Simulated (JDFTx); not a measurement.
TlHg(100) slab cut from bulk TlHg (space group Pm-3m, indices of the conventional cell, lattice of the Materials Project entry mp-11473, not re-optimised): 5 atoms in 5 planes, a 1x1 cell of 14.78 Å² (|a| = 3.845, |b| = 3.845 Å), 7.6 Å between the outermost planes, Tl outermost, slab composition Tl3Hg2, cell height 23.7 Å, 6×6×1 k mesh, Fermi smearing 0.01 Ha, no spin polarisation. Whether this polymorph is the ambient one wasn't checked.

Profiles through the double layer of this slab, charged, in linear PCM (GLSSA13), water, 1 M KF; PBE, GBRV ultrasoft potentials, plane waves to 20/100 Ha, JDFTx (a modified build). z is the height above the outermost atoms, φ the plane-averaged electrostatic potential energy of an electron (zero in the bulk liquid), ρ_b the bound charge of solvent and ions, s the cavity shape function (0 in the solid, 1 in the liquid).

```tsv
z (Å)	n (e/Å³)	s	φ (eV)	ρ_b (10⁻³ e/Å³)
0.95	0.1113	0.00	-1.656	-2.62
1.40	0.0277	0.03	-0.851	-8.00
1.85	0.0072	0.22	-0.184	-8.25
2.30	0.0020	0.68	-0.060	-0.98
2.76	0.0006	0.98	-0.049	0.55
3.21	0.0002	1.00	-0.042	0.19
3.66	0.0001	1.00	-0.036	0.05
4.11	0.0000	1.00	-0.031	0.00
4.56	0.0000	1.00	-0.027	-0.01
5.01	0.0000	1.00	-0.023	-0.01
5.46	0.0000	1.00	-0.020	-0.01
5.92	0.0000	1.00	-0.017	-0.01
6.37	0.0000	1.00	-0.015	-0.01
6.82	0.0000	1.00	-0.013	-0.01
7.27	0.0000	1.00	-0.011	-0.01
7.72	0.0000	1.00	-0.010	-0.01
```

Is the electrode positively or negatively charged, and roughly by how much?

Positively: σ = 14.1 μC/cm² per face. The liquid's bound charge is of the opposite sign overall, and far from the surface φ decays with the screening length (3.0 Å).
